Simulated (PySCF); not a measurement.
C₄H₈Si, SMILES C=C[SiH2]C=C. Atoms are numbered in the order given.

```xyz
13

Si     0.0000     0.0000     0.6639
C     -1.4740     0.4662    -0.3945
C     -2.6437    -0.1825    -0.3446
C      1.4740    -0.4662    -0.3945
C      2.6437     0.1825    -0.3446
H     -0.4190    -1.1453     1.5284
H      0.4190     1.1453     1.5284
H     -1.3775     1.3037    -1.0996
H     -3.4953     0.0972    -0.9771
H     -2.8046    -1.0280     0.3360
H      1.3775    -1.3037    -1.0996
H      3.4953    -0.0972    -0.9771
H      2.8046     1.0280     0.3360
```
Charge 0, spin multiplicity 1.

Geometry optimised at ωB97X-D3(BJ)/def2-SVP. One conformer was computed; it need not be the lowest.

Method: ωB97X-D3(BJ)/def2-SVP (PySCF 2.14.0).

Frequencies are harmonic and unscaled.

```csv
mode,ν (cm⁻¹),IR (km/mol),moving atoms (share of kinetic energy)
1,71,0.1,"C 58 %, H 28 %, Si 14 %"
2,74,0.0,"C 54 %, H 35 %, Si 11 %"
3,186,0.3,"H 49 %, C 34 %, Si 17 %"
4,276,0.1,"C 68 %, H 32 %"
5,298,1.3,"H 48 %, C 39 %, Si 12 %"
6,467,1.5,"H 81 %, C 18 %"
7,532,14.1,"H 57 %, C 43 %"
8,616,49.1,"H 53 %, Si 29 %, C 19 %"
9,689,40.7,"C 43 %, H 30 %, Si 27 %"
10,737,32.7,"C 41 %, H 32 %, Si 27 %"
11,777,0.4,"H 88 %, C 11 %"
12,878,331.2,"H 83 %, Si 14 %"
13,955,94.0,H 95 %
14,1012,32.7,"H 74 %, C 26 %"
15,1012,30.1,"H 74 %, C 26 %"
16,1021,7.3,"H 83 %, C 16 %"
17,1023,21.7,"H 83 %, C 16 %"
18,1054,10.9,"H 90 %, C 10 %"
19,1057,4.9,"H 90 %, C 10 %"
20,1285,0.0,"H 72 %, C 28 %"
21,1287,1.6,"H 72 %, C 27 %"
22,1431,0.2,"H 85 %, C 15 %"
23,1431,34.8,"H 84 %, C 15 %"
24,1709,21.6,"C 86 %, H 14 %"
25,1711,0.3,"C 86 %, H 14 %"
26,2237,135.4,H 96 %
27,2237,98.6,H 98 %
28,3144,27.8,H 95 %
29,3144,0.1,H 95 %
30,3168,4.4,"H 92 %, C 8 %"
31,3169,2.5,"H 91 %, C 9 %"
32,3239,8.9,"H 89 %, C 11 %"
33,3239,8.0,"H 89 %, C 11 %"
```
